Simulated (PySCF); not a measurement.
PySCF job for C2H8GeMg, SMILES C[CH2][Mg][GeH3], B3LYP-D3(BJ)/def2-SVP. The structure is a stationary point at B3LYP-D3(BJ)/def2-SVP. The structure was generated by enumeration; whether it is a known compound was not checked. One conformer was computed; it need not be the lowest.

```python
import numpy as np
from pyscf import gto, scf, dft, df
from pyscf.hessian import thermo

mol = gto.M(
    atom='''
    Mg    0.50360160   -0.56708222   -0.25204634
    C     1.68874372   -1.89185860   -1.39399500
    C     1.58651061   -1.74715499   -2.92262635
    H     1.42614306   -2.92602694   -1.09924735
    H     2.74220811   -1.76747843   -1.07763826
    H     1.88591753   -0.74152639   -3.26633695
    H     0.55766122   -1.91099987   -3.28825375
    H     2.22897752   -2.46669589   -3.46383891
    Ge   -0.95616438    1.06447864    1.14557381
    H    -1.00092760    0.73343616    2.66405163
    H    -0.48850211    2.54598715    1.08401242
    H    -2.44896244    1.10905614    0.71317354
    ''',
    basis='def2-SVP',
    charge=0,
    spin=0,
    max_memory=1600,
    verbose=3,
)
mf = dft.RKS(mol, xc='b3lyp').density_fit(auxbasis='def2-universal-jkfit')
mf.disp = 'd3bj'
mf.grids.level = 3
mf.conv_tol = 1e-11
mf.max_cycle = 100
mf.kernel()

# [left out here: the lines that compute and print the analytic Hessian (its translational invariance restored by hand, since the grid's response is missing), thermochemistry and intensities]
```

It prints:

```
[...]
       0  Mg                -0.00  0.00 -0.00   -0.01 -0.01 -0.00    0.00 -0.00  0.00
       1   C                 0.00 -0.00 -0.00    0.02  0.02  0.00    0.00 -0.01 -0.00
       2   C                 0.00 -0.00  0.00   -0.05 -0.04 -0.00    0.04 -0.05 -0.06
       3   H                -0.01  0.01  0.02   -0.09  0.16  0.42   -0.18  0.16  0.40
       4   H                -0.01  0.01  0.02    0.15 -0.11 -0.42   -0.14  0.20  0.40
       5   H                -0.01  0.01  0.01    0.14  0.05  0.42   -0.14  0.10  0.20
       6   H                -0.00  0.01  0.01    0.07  0.14 -0.42   -0.08  0.14  0.20
       7   H                -0.01  0.01 -0.03    0.20  0.17  0.00   -0.12  0.15 -0.53
       8  Ge                -0.00  0.00 -0.01   -0.00 -0.00 -0.00   -0.00  0.00  0.00
       9   H                -0.13  0.35  0.08    0.12  0.07  0.02    0.01 -0.02 -0.00
      10   H                 0.49 -0.14  0.45   -0.03  0.01  0.09   -0.02  0.01 -0.02
      11   H                -0.07 -0.57  0.20    0.03  0.02 -0.10    0.00  0.03 -0.01
Mode                                15                  16                  17
Irrep
Freq [cm^-1]                     1005.3981           1170.3333           1240.7676
Reduced mass [au]                   4.0715              1.4565              1.2923
Force const [Dyne/A]                2.4248              1.1754              1.1722
Char temp [K]                    1446.5440           1683.8491           1785.1884
Normal mode                   x     y     z       x     y     z       x     y     z
       0  Mg                 0.00 -0.00 -0.01   -0.00  0.00  0.00    0.00  0.00  0.00
       1   C                 0.01 -0.02  0.20    0.08 -0.08 -0.08    0.07  0.06  0.00
       2   C                -0.03  0.04 -0.16   -0.06  0.07  0.01   -0.08 -0.07 -0.00
       3   H                 0.07 -0.06  0.10   -0.27  0.13  0.33   -0.01 -0.07 -0.50
       4   H                 0.05 -0.08  0.10   -0.11  0.28  0.34   -0.08 -0.01  0.50
       5   H                 0.03 -0.01 -0.26    0.13 -0.06 -0.19    0.11 -0.03  0.29
       6   H                 0.01 -0.02 -0.26    0.05 -0.14 -0.19   -0.01  0.12 -0.29
       7   H                 0.02 -0.02 -0.01    0.07 -0.08  0.36    0.15  0.13  0.00
       8  Ge                -0.00  0.00  0.00    0.00 -0.00 -0.00   -0.00 -0.00 -0.00
       9   H                -0.00  0.01  0.00    0.01 -0.01  0.00   -0.00 -0.00 -0.00
      10   H                 0.01 -0.00  0.00    0.01 -0.00 -0.01    0.00 -0.00 -0.00
      11   H                 0.00 -0.01 -0.00    0.00 -0.01 -0.01   -0.00  0.00  0.00
Mode                                18                  19                  20
Irrep
Freq [cm^-1]                     1394.1235           1430.1147           1469.9686
Reduced mass [au]                   1.1940              1.0971              1.0446
Force const [Dyne/A]                1.3672              1.3220              1.3298
Char temp [K]                    2005.8334           2057.6167           2114.9575
Normal mode                   x     y     z       x     y     z       x     y     z
       0  Mg                 0.00 -0.00  0.00   -0.00  0.00  0.00    0.00 -0.00  0.00
       1   C                 0.01 -0.01  0.01   -0.03  0.03 -0.07   -0.01  0.01  0.00
       2   C                 0.01 -0.02  0.12   -0.01  0.01  0.03   -0.03  0.04  0.01
       3   H                -0.13  0.01 -0.08    0.55 -0.02  0.35    0.03 -0.00 -0.01
       4   H                 0.01  0.13 -0.08   -0.06 -0.55  0.34    0.00 -0.03 -0.02
       5   H                -0.14 -0.15 -0.48   -0.04 -0.04 -0.14    0.60 -0.14  0.09
       6   H                 0.18  0.12 -0.47    0.04  0.03 -0.14    0.06 -0.62  0.08
       7   H                -0.16  0.19 -0.42   -0.03  0.03 -0.02   -0.15  0.17 -0.36
       8  Ge                -0.00  0.00 -0.00    0.00 -0.00  0.00   -0.00  0.00 -0.00
       9   H                -0.00  0.00 -0.00   -0.00  0.00 -0.00   -0.00  0.00 -0.00
      10   H                -0.00 -0.00  0.00   -0.00 -0.00  0.00   -0.00 -0.00  0.00
      11   H                 0.00  0.00  0.00    0.00  0.00  0.00    0.00  0.00  0.00
Mode                                21                  22                  23
Irrep
Freq [cm^-1]                     1483.9149           2055.9697           2062.1286
Reduced mass [au]                   1.0380              1.0136              1.0235
Force const [Dyne/A]                1.3466              2.5243              2.5643
Char temp [K]                    2135.0232           2958.0826           2966.9439
Normal mode                   x     y     z       x     y     z       x     y     z
       0  Mg                 0.00  0.00  0.00   -0.00  0.00  0.00   -0.00  0.00 -0.00
       1   C                 0.01  0.01  0.00   -0.00  0.00  0.00    0.00 -0.00  0.00
       2   C                 0.04  0.03  0.00    0.00 -0.00  0.00   -0.00  0.00 -0.00
       3   H                -0.01  0.00 -0.05    0.00 -0.00 -0.00    0.00  0.00  0.00
       4   H                 0.00 -0.01  0.05   -0.00 -0.00 -0.00    0.00 -0.00 -0.00
       5   H                -0.26  0.22  0.36   -0.00 -0.00 -0.00   -0.00  0.00 -0.00
       6   H                 0.19 -0.28 -0.36    0.00  0.00 -0.00   -0.00  0.00  0.00
       7   H                -0.51 -0.45 -0.01   -0.00  0.00 -0.00    0.00 -0.00  0.00
       8  Ge                -0.00 -0.00 -0.00    0.00 -0.01 -0.00   -0.01  0.00 -0.01
       9   H                -0.00 -0.00 -0.00    0.00 -0.14  0.55   -0.03 -0.14  0.61
      10   H                 0.00  0.00 -0.00    0.19  0.54 -0.04    0.03  0.13 -0.02
      11   H                 0.00 -0.00  0.00   -0.55 -0.00 -0.18    0.72 -0.02  0.20
Mode                                24                  25                  26
Irrep
Freq [cm^-1]                     2062.1680           2989.6936           2996.2478
Reduced mass [au]                   1.0235              1.0449              1.0530
Force const [Dyne/A]                2.5644              5.5025              5.5695
Char temp [K]                    2967.0006           4301.5034           4310.9335
Normal mode                   x     y     z       x     y     z       x     y     z
       0  Mg                -0.00 -0.00  0.00    0.00 -0.00  0.00    0.00 -0.00  0.00
       1   C                 0.00  0.00 -0.00    0.02 -0.02  0.02    0.03 -0.04  0.03
       2   C                 0.00 -0.00  0.00   -0.01  0.01  0.04    0.00  0.00 -0.03
       3   H                -0.00  0.00  0.00    0.10  0.34 -0.09    0.15  0.53 -0.15
       4   H                 0.00 -0.00 -0.00   -0.35 -0.06 -0.10   -0.54 -0.08 -0.16
       5   H                 0.00 -0.00 -0.00    0.10  0.34 -0.10   -0.08 -0.28  0.09
       6   H                -0.00  0.00  0.00   -0.34 -0.05 -0.11    0.28  0.05  0.09
       7   H                 0.00  0.00 -0.00    0.38 -0.43 -0.30   -0.19  0.22  0.15
       8  Ge                -0.01 -0.01  0.01    0.00 -0.00  0.00   -0.00  0.00  0.00
       9   H                 0.00  0.09 -0.50   -0.00  0.00  0.00    0.00 -0.00 -0.00
      10   H                 0.24  0.76 -0.02   -0.00  0.00 -0.00    0.00 -0.00 -0.00
      11   H                 0.27 -0.03  0.09   -0.00  0.00 -0.00    0.00 -0.00 -0.00
Mode                                27                  28                  29
Irrep
Freq [cm^-1]                     3032.7045           3052.9781           3074.2311
Reduced mass [au]                   1.0999              1.0997              1.1025
Force const [Dyne/A]                5.9600              6.0390              6.1391
Char temp [K]                    4363.3866           4392.5557           4423.1341
Normal mode                   x     y     z       x     y     z       x     y     z
       0  Mg                 0.00  0.00  0.00    0.00 -0.00 -0.00   -0.00 -0.00 -0.00
       1   C                 0.06  0.06  0.00   -0.00  0.01 -0.00   -0.02 -0.01 -0.00
       2   C                -0.02 -0.01 -0.00   -0.06  0.07 -0.00   -0.06 -0.06 -0.00
       3   H                -0.15 -0.61  0.17   -0.02 -0.08  0.02    0.04  0.15 -0.04
       4   H                -0.62 -0.07 -0.18    0.08  0.01  0.02    0.15  0.02  0.05
       5   H                 0.04  0.15 -0.05   -0.15 -0.45  0.15    0.17  0.60 -0.19
       6   H                 0.15  0.02  0.05    0.46  0.09  0.16    0.61  0.09  0.21
       7   H                -0.00 -0.00  0.00    0.37 -0.41 -0.30   -0.02 -0.01 -0.00
       8  Ge                 0.00  0.00  0.00    0.00 -0.00 -0.00   -0.00 -0.00 -0.00
       9   H                -0.00 -0.00 -0.00   -0.00  0.00  0.00    0.00  0.00  0.00
      10   H                -0.00  0.00  0.00    0.00 -0.00  0.00    0.00  0.00 -0.00
      11   H                 0.00 -0.00 -0.00    0.00 -0.00  0.00    0.00  0.00  0.00
temperature 298.1500 [K]
pressure 101325.00 [Pa]
Rotational constants [GHz] 17.90497 0.83728 0.81582
Symmetry number 1
Zero-point energy (ZPE) 0.08546 [Eh]   224374.266 [J/mol]
                           tot       elec      trans        rot        vib
Entropy [J/mol/K]       363.389      0.000    169.358    115.753     78.278
Cv [J/mol/K]            103.066      0.000     12.472     12.472     78.123
Cp [J/mol/K]            111.380      0.000     20.786     12.472     78.123
Internal energy [J/mol]                      3718.434   3718.434 236726.020
Internal energy [Eh]   -2357.69472  -2357.78772
Enthalpy [J/mol]                             6197.391   3718.434 236726.020
Enthalpy [Eh]          -2357.69378
Gibbs free energy [J/mol]                  -44296.675 -30793.270 213387.476
Gibbs free energy [Eh] -2357.73504
static polarisability / bohr^3: [[ 85.878 -15.223 -15.564]
 [-15.218  89.19   17.266]
 [-15.58   17.282  93.896]]
largest difference of analytic and finite-field dipole derivatives / e: 0.0025788666207268163
mode   freq/cm-1   IR/(km/mol)   Raman/(A^4/amu)   depolarisation
   1      -20.27         0.041             0.027            0.750
   2       61.56         6.051             0.591            0.619
   3       86.26        12.071             0.072            0.750
   4      181.57        13.913            15.990            0.198
   5      218.53         6.960             1.456            0.750
   6      253.22        13.291            31.929            0.194
   7      334.40         0.645             1.065            0.750
   8      342.16         0.711             0.636            0.542
   9      530.88        45.954            12.529            0.227
  10      542.75        35.778             5.919            0.750
  11      799.10       297.725             8.703            0.383
  12      894.70        31.642            18.387            0.750
  13      895.09        35.549            20.801            0.749
  14      908.50        10.012             4.508            0.750
  15      942.98         8.241            15.868            0.296
  16     1005.40        12.589            20.471            0.640
  17     1170.33        19.887           121.993            0.218
  18     1240.77         3.450             1.085            0.750
  19     1394.12        13.765             9.264            0.687
  20     1430.11         0.136            16.353            0.697
  21     1469.97         1.079            15.367            0.736
  22     1483.91         4.930            23.201            0.750
  23     2055.97       148.753           345.843            0.004
  24     2062.13       154.875           199.395            0.750
  25     2062.17       155.174           199.296            0.750
  26     2989.69        61.157           144.622            0.396
  27     2996.25        44.484           221.279            0.032
  28     3032.70        11.590           149.237            0.750
  29     3052.98        37.536           158.333            0.651
  30     3074.23        44.986            39.561            0.750
max |gradient| / (hartree/bohr): 5.878114856347396e-05
APT charges: [ 0.7817 -0.2147  0.1061 -0.073  -0.073  -0.0357 -0.0356 -0.0853  0.4415
 -0.2707 -0.2707 -0.2706]
```

The calculation finished and met its thresholds. The end point has an imaginary mode, so it is no minimum.
